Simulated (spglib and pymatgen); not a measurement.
Simulated powder pattern, Co Kα, λ = 1.79026 Å (kinematic, ideal powder, no thermal factors, no anomalous dispersion; the 14 strongest lines at most, above 1 %, up to 2θ = 90°):

```csv
2θ (°),I/Imax (%)
30.13,8.7
38.00,19
38.07,100
39.17,20
48.87,4.1
54.15,11
55.72,17
57.50,5.6
63.84,7.6
68.06,9.6
68.70,10
68.84,11
70.26,19
81.44,8.7
```

### Question
Which structure gives this pattern?
(A) LaRhO3, Pnma (No. 62), a = 5.7616 Å, b = 7.9019 Å, c = 5.5048 Å, α = β = γ = 90.00°
(B) InRhO3, Pnma (No. 62), a = 5.4988 Å, b = 7.8663 Å, c = 5.3407 Å, α = β = γ = 90.00°
(C) NdRhO3, Pnma (No. 62), a = 5.8318 Å, b = 7.7936 Å, c = 5.3617 Å, α = β = γ = 90.00°
(D) SmRhO3, Pnma (No. 62), a = 5.8244 Å, b = 7.7068 Å, c = 5.2963 Å, α = β = γ = 90.00°

### Answer
B, InRhO3, Pnma (No. 62), a = 5.4988 Å, b = 7.8663 Å, c = 5.3407 Å, α = β = γ = 90.00°

Other candidates: SmRhO3, DFT-relaxed, Materials Project mp-3317; NdRhO3, DFT-relaxed, Materials Project mp-4582; LaRhO3, DFT-relaxed, Materials Project mp-5163.

Structure: Materials Project mp-1105819, relaxed with DFT. Analysis: spglib and pymatgen, 0.01 Å.
